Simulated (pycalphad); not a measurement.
All values are pycalphad results on the COST 507 light-alloy database (1999) (1 atm), not direct measurements. The database dates from 1999; later assessments differ in places, in temperatures and in the compounds included.

# Sn-0.443Al (wt.%): equilibrium cooling sequence

```
T (K)       phases above       phases below
-----  -----------------  -----------------
502.5             liquid  bct (Sn) + liquid
502.4  bct (Sn) + liquid     bct (Sn) + fcc
```

Changes were sought between steps of 10 K, so a narrower field can be missed.
